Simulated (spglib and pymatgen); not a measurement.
Space group P4/mmm (No. 123); a = 3.982 Å, b = 3.982 Å, c = 6.938 Å, α = 90.00°, β = 90.00°, γ = 90.00°

| atom | site | symmetry | x | y | z |
|---|---|---|---|---|---|
| Si | 1b | 4/mmm | 0.0000 | 0.0000 | 0.5000 |
| Sn | 1c | 4/mmm | 0.5000 | 0.5000 | 0.0000 |
| Pd | 1a | 4/mmm | 0.0000 | 0.0000 | 0.0000 |
| Pd | 4i | 2mm. | 0.0000 | 0.5000 | 0.2952 |

The cell is strained by -2 % along [010]; perpendicular directions and fractional coordinates are kept.

**Question.** Give the symmetry of the changed crystal and its independent sites.

**Answer.** Orthorhombic, point group mmm (order 8, from 16), Pearson symbol oP7. Sites in one of the equivalent settings:

Space group Pmmm (No. 47); a = 3.9020 Å, b = 3.9816 Å, c = 6.9375 Å, α = β = γ = 90.00°

| atom | site | symmetry | x | y | z |
|---|---|---|---|---|---|
| Si | 1c | mmm | 0.0000 | 0.0000 | 0.5000 |
| Sn | 1f | mmm | 0.5000 | 0.5000 | 0.0000 |
| Pd | 1a | mmm | 0.0000 | 0.0000 | 0.0000 |
| Pd | 2r | mm2 | 0.0000 | 0.5000 | 0.2952 |
| Pd | 2s | mm2 | 0.5000 | 0.0000 | 0.2952 |

Coordinates from mp-1077994 of the Materials Project (computed, not measured). Worked out with spglib and pymatgen to 0.01 Å.
